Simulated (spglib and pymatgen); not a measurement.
# Ca2FeOsO6: a form to analyse

Given:

```cif
data_Ca4Fe2O12Os2
_chemical_formula_sum 'Ca4 Fe2 Os2 O12'
_space_group_name_H-M_alt 'P 1'
_space_group_IT_number 1
_cell_length_a 5.44969
_cell_length_b 5.58241
_cell_length_c 9.48637
_cell_angle_alpha 90.000
_cell_angle_beta 125.036
_cell_angle_gamma 90.000
loop_
_space_group_symop_operation_xyz
  'x, y, z'
loop_
_atom_site_label
_atom_site_type_symbol
_atom_site_fract_x
_atom_site_fract_y
_atom_site_fract_z
_atom_site_occupancy
Ca1 Ca 0.76203 0.45007 0.25104 1
Ca2 Ca 0.23797 0.54993 0.74896 1
Ca3 Ca 0.23797 0.95007 0.24896 1
Ca4 Ca 0.76203 0.04993 0.75104 1
Fe1 Fe 0.00000 0.00000 0.50000 1
Fe2 Fe 0.00000 0.50000 0.00000 1
Os1 Os 0.50000 0.50000 0.50000 1
Os2 Os 0.50000 0.00000 0.00000 1
O1 O 0.16112 0.70204 0.45519 1
O2 O 0.83888 0.29796 0.54481 1
O3 O 0.83888 0.20204 0.04481 1
O4 O 0.16112 0.79796 0.95519 1
O5 O 0.74546 0.70775 0.04746 1
O6 O 0.25454 0.29225 0.95254 1
O7 O 0.25454 0.20775 0.45254 1
O8 O 0.74546 0.79225 0.54746 1
O9 O 0.34052 0.52606 0.25255 1
O10 O 0.65948 0.47394 0.74745 1
O11 O 0.65948 0.02606 0.24745 1
O12 O 0.34052 0.97394 0.75255 1
```

Problem. Determine the space group and list the independent atoms.

Solution. Monoclinic, point group 2/m, Pearson symbol mP20; the primitive cell holds 20 atoms. Sites, in one of the equivalent choices of origin:

Space group P2₁/c (No. 14); a = 5.4497 Å, b = 5.5824 Å, c = 9.4864 Å, α = γ = 90.00°, β = 125.04°

```
atom  site  symmetry       x       y       z
----  ----  --------  ------  ------  ------
Ca      4e         1  0.2380  0.9501  0.2490
Fe      2c        -1  0.0000  0.0000  0.5000
Os      2b        -1  0.5000  0.5000  0.5000
O       4e         1  0.8389  0.2020  0.0448
O       4e         1  0.2545  0.2077  0.4525
O       4e         1  0.6595  0.0261  0.2474
```

Coordinates from mp-1105304 of the Materials Project (computed, not measured). Analysis: spglib and pymatgen, 0.01 Å.
